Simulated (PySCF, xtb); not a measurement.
B(H)(F)(vinyl) (C2H4BF), SMILES C=CBF. One conformer was computed; it need not be the lowest.

Harmonic wavenumbers (cm⁻¹) from GFN2-xTB (xtb) at its own minimum, in rising order: 104, 253, 445, 451, 758, 896, 938, 1038, 1043, 1073, 1242, 1315, 1412, 1650, 2614, 3040, 3081, 3108.

Question: What does PySCF 2.14.0 with B3LYP-D3(BJ)/def2-SVP give at its own minimum? (Estimate from the structure and the level; the computed values follow.)

Answer: 133, 262, 468, 536, 911, 918, 1021, 1050, 1087, 1120, 1264, 1359, 1448, 1678, 2597, 3119, 3138, 3213. Paired by order, the mean absolute difference is 50 cm⁻¹ and the zero-point energies are 35.0 and 36.2 kcal/mol.
